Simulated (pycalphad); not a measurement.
An equivalent pycalphad script:

```python
from pycalphad import Database, equilibrium, calculate, variables as v
import numpy as np
db = Database('COST507.tdb')
comps = ['TI', 'FE', 'VA']
phases = ['BCC_A2', 'FCC_A1', 'FETI', 'HCP_A3', 'LAVES_C14', 'LIQUID']
eq = equilibrium(db, comps, phases, {v.X('FE'): 0.1816, v.T: np.arange(2150, 499, -50), v.P: 101325, v.N: 1}, output=['HM', 'SM'])
```

Source of the numbers: pycalphad with the COST 507 light-alloy database (1999); pressure 1 atm. These are 1990s assessments: newer ones move some temperatures and phases. Phase fractions are per mole of atoms. Kinetics are ignored, which matters at the lower temperatures.

Results at three of the temperatures:

```
T = 1450.00 K, P = 101325 Pa, N = 1 mol of atoms
G = -88393 J/mol, H = 35603 J/mol, S = 85.51 J/(mol K)  (SER reference)
chemical potentials (J/mol): Ti -80738, Fe -122892
phase             fraction      x(Ti)      x(Fe)
BCC_A2              0.6917     0.8417     0.1583
LIQUID              0.3083     0.7662     0.2338
```

```
T = 1200.00 K, P = 101325 Pa, N = 1 mol of atoms
G = -68164 J/mol, H = 25131 J/mol, S = 77.75 J/(mol K)  (SER reference)
chemical potentials (J/mol): Ti -61439, Fe -98471
phase             fraction      x(Ti)      x(Fe)
BCC_A2              1.0000     0.8184     0.1816
```

```
T = 700.00 K, P = 101325 Pa, N = 1 mol of atoms
G = -34152 J/mol, H = 4285 J/mol, S = 54.91 J/(mol K)  (SER reference)
chemical potentials (J/mol): Ti -26758, Fe -67472
phase             fraction      x(Ti)      x(Fe)
HCP_A3              0.6369     0.9999    9.6e-05
FETI                0.3631     0.5000     0.5000
```

Changes of the phase set, refined by bisection:

```tsv
T (K)	phases above	phases below
1564.8	liquid	bcc + liquid
1412.1	bcc + liquid	bcc
1139.9	bcc	bcc + FETI
849.4	bcc + FETI	FETI + hcp
```

Database names, with the compositions (at.%) that they take in these runs: FETI: Ti 50 Fe 50. BCC_A2 is bcc; HCP_A3 is hcp.
